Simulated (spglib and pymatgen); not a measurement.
## Er(GaFe)6 structure problem

```yaml
crystal:
  lattice:
    - [-2.51305, 4.24458, 4.32698]
    - [2.51305, -4.24458, 4.32698]
    - [2.51305, 4.24458, -4.32698]
  atoms:
    - { symbol: Er, position: [0.00000, 0.00000, 0.00000] }
    - { symbol: Ga, position: [0.33352, 0.00000, 0.33352] }
    - { symbol: Ga, position: [0.66648, 0.00000, 0.66648] }
    - { symbol: Ga, position: [0.65684, 0.65684, 0.00000] }
    - { symbol: Ga, position: [0.34316, 0.34316, 0.00000] }
    - { symbol: Ga, position: [0.17960, 0.67960, 0.50000] }
    - { symbol: Ga, position: [0.82040, 0.32040, 0.50000] }
    - { symbol: Fe, position: [0.75621, 0.50000, 0.25621] }
    - { symbol: Fe, position: [0.24379, 0.50000, 0.74379] }
    - { symbol: Fe, position: [0.00000, 0.00000, 0.50000] }
    - { symbol: Fe, position: [0.50000, 0.50000, 0.50000] }
    - { symbol: Fe, position: [0.00000, 0.50000, 0.00000] }
    - { symbol: Fe, position: [0.50000, 0.00000, 0.00000] }
```

### Question
Give it as an XYZ file.

### Answer

```xyz
13
Lattice="-2.5130 4.2446 4.3270 2.5130 -4.2446 4.3270 2.5130 4.2446 -4.3270" Properties=species:S:1:pos:R:3 pbc="T T T"
Er     0.0000     0.0000     0.0000
Ga     0.0000     2.8313     0.0000
Ga     0.0000     5.6579     0.0000
Ga     0.0000     0.0000     5.6843
Ga     0.0000     0.0000     2.9697
Ga     2.5130     0.0000     1.5542
Ga     0.0000     4.2446     2.7727
Fe     0.0000     2.1750     4.3270
Fe     2.5130     2.0696     0.0000
Fe     1.2565     2.1223    -2.1635
Fe     1.2565     2.1223     2.1635
Fe     1.2565    -2.1223     2.1635
Fe    -1.2565     2.1223     2.1635
```

Coordinates from mp-1104959 of the Materials Project (computed, not measured). Analysis: spglib and pymatgen, 0.01 Å.
